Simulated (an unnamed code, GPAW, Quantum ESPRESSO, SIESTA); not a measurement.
MnTlCl₃ (P1, 5 atoms in the cell) computed with different codes at matched settings

Self-consistent single point.

```xyz
5
Lattice="5.0693 0.0000 0.0000 0.0000 5.0693 0.0000 0.0000 0.0000 5.0693" Properties=species:S:1:pos:R:3 pbc="T T T"
Mn     2.5355     2.5749     2.5704
Tl    -0.0298    -0.0423    -0.0030
Cl     0.0422     2.5974     2.5651
Cl     2.6406    -0.0757     2.5338
Cl     2.4155     2.5495    -0.0624
```
Moments meant for the start (each program seeds them in its own way; μB, in the order of the atoms Mn Tl Cl Cl Cl): 4.0 0.0 0.0 0.0 0.0.

Shared settings, as the unnamed code writes them: kpoints.mp_grid.grid = 3 3 3; scf.occupations.method = fermi_dirac; scf.occupations.width = 0.02 eV. Potentials and cutoffs stand in the table.

```csv
code,model,pressure (GPa),largest force (eV/Å),gap on the mesh (eV),size of the net moment (μB/atom),cutoff
SIESTA,"GGA PBEsol, numerical atomic orbitals DZP, PseudoDojo PBEsol standard norm-conserving potentials (rewritten from UPF to PSML)",-2.36,0.514,1.734,1.00,grid 400 Ry
unnamed code,"PBEsol, PAW files made with PBE",-2.12,0.453,1.670,1.00,default
GPAW,"PBEsol, GPAW PAW datasets PBEsol (made by gpaw-setup)",-1.98,0.482,1.633,1.00,850 eV
Quantum ESPRESSO,"PBEsol, SSSP 1.1.2 precision (PBE) pseudopotentials",-2.15,0.456,1.706,1.00,65 Ry
```

Size of the force on each atom (eV/Å): Sizes of forces hide their directions.

```tsv
code	Mn1	Tl2	Cl3	Cl4	Cl5
SIESTA	0.334	0.024	0.261	0.514	0.416
unnamed code	0.236	0.030	0.245	0.453	0.374
GPAW	0.275	0.031	0.252	0.482	0.394
Quantum ESPRESSO	0.241	0.030	0.245	0.456	0.376
```

Gaps are read on the mesh.

On the unnamed code's run: spin-orbit coupling is off. With one magnetic atom in the cell only a parallel order is possible.

The spread over the programs that give each value: pressure within 0.38 GPa; largest force within 0.061 eV/Å; gap on the mesh within 0.101 eV; size of the net moment within 0.00 μB/atom.

SIESTA uses small atom-centred bases, whose incompleteness enters pressures, forces and empty levels differently from a plane-wave cutoff. The unnamed code's pressure is given at a fixed set of plane waves, as the other plane-wave codes print theirs. In the force vectors, SIESTA (by 0.093) lies more than 0.08 eV/Å from the median of the plane-wave programs.

The starting cell comes from a database of computed structures (which also holds hypothetical and non-ambient phases and stackings), without a prior relaxation at this level. Its atoms were displaced at random from the sites of space group no. 221.

Keys are those of the unnamed code.
